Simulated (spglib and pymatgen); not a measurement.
An unreduced description of a crystal follows.

```yaml
crystal:
  lattice:
    - [-0.03503, 8.17987, 0.04193]
    - [-5.88118, -0.05525, 5.86435]
    - [2.13822, -0.03198, 8.02551]
  atoms:
    - { symbol: Er, position: [0.83169, 0.51326, 0.54010] }
    - { symbol: Er, position: [0.33169, 0.17993, 0.20677] }
    - { symbol: Er, position: [0.83169, 0.17993, 0.20677] }
    - { symbol: Er, position: [0.33169, 0.84660, 0.87343] }
    - { symbol: Fe, position: [0.09483, 0.01198, 0.03882] }
    - { symbol: Fe, position: [0.56855, 0.01198, 0.54267] }
    - { symbol: Fe, position: [0.47187, 0.51326, 0.54010] }
    - { symbol: Fe, position: [0.59483, 0.84403, 0.37472] }
    - { symbol: Fe, position: [0.33169, 0.20786, 0.53666] }
    - { symbol: Fe, position: [0.56855, 0.51583, 0.03882] }
    - { symbol: Fe, position: [0.33169, 0.82211, 0.53666] }
    - { symbol: Fe, position: [0.19151, 0.51326, 0.54010] }
    - { symbol: Fe, position: [0.33169, 0.82211, 0.23470] }
    - { symbol: Fe, position: [0.83169, 0.53775, 0.87688] }
    - { symbol: Fe, position: [0.59483, 0.34788, 0.37472] }
    - { symbol: Fe, position: [0.83169, 0.15200, 0.56459] }
    - { symbol: Fe, position: [0.06855, 0.34788, 0.37472] }
    - { symbol: Fe, position: [0.69151, 0.84660, 0.87343] }
    - { symbol: Fe, position: [0.33169, 0.50982, 0.84895] }
    - { symbol: Fe, position: [0.09483, 0.51583, 0.03882] }
    - { symbol: Fe, position: [0.33169, 0.50982, 0.23470] }
    - { symbol: Fe, position: [0.83169, 0.85004, 0.17884] }
    - { symbol: Fe, position: [0.06855, 0.84403, 0.37472] }
    - { symbol: Fe, position: [0.59483, 0.34788, 0.87087] }
    - { symbol: Fe, position: [0.83169, 0.85004, 0.56459] }
    - { symbol: Fe, position: [0.33169, 0.20786, 0.84895] }
    - { symbol: Fe, position: [0.83169, 0.15200, 0.87688] }
    - { symbol: Fe, position: [0.83169, 0.53775, 0.17884] }
    - { symbol: Fe, position: [0.09483, 0.01198, 0.54267] }
    - { symbol: Fe, position: [0.56855, 0.01198, 0.03882] }
    - { symbol: Fe, position: [0.97187, 0.84660, 0.87343] }
    - { symbol: Fe, position: [0.06855, 0.34788, 0.87087] }
    - { symbol: Si, position: [0.58169, 0.67993, 0.70677] }
    - { symbol: Si, position: [0.58169, 0.17993, 0.70677] }
    - { symbol: Si, position: [0.08169, 0.67993, 0.20677] }
    - { symbol: Si, position: [0.08169, 0.17993, 0.70677] }
    - { symbol: Si, position: [0.08169, 0.67993, 0.70677] }
    - { symbol: Si, position: [0.58169, 0.67993, 0.20677] }
```

Question: Determine the space group and list the independent atoms.

Answer: Hexagonal, point group 6/mmm, Pearson symbol hP38; the primitive cell holds 38 atoms. Sites, in one of the equivalent choices of origin:

Space group P6₃/mmc (No. 194); a = b = 8.306 Å, c = 8.180 Å, α = β = 90.00°, γ = 120.00°

| atom | site | symmetry | x | y | z |
|---|---|---|---|---|---|
| Er | 2b | -6m2 | 0.0000 | 0.0000 | 0.2500 |
| Er | 2d | -6m2 | 0.6667 | 0.3333 | 0.2500 |
| Fe | 4f | 3m. | 0.3333 | 0.6667 | 0.1098 |
| Fe | 12j | m.. | 0.0279 | 0.3578 | 0.2500 |
| Fe | 12k | .m. | 0.3359 | 0.1679 | 0.0131 |
| Si | 6g | .2/m. | 0.5000 | 0.5000 | 0.5000 |

Structure: Materials Project mp-1204517, relaxed with DFT. By spglib and pymatgen, symprec 0.01 Å.
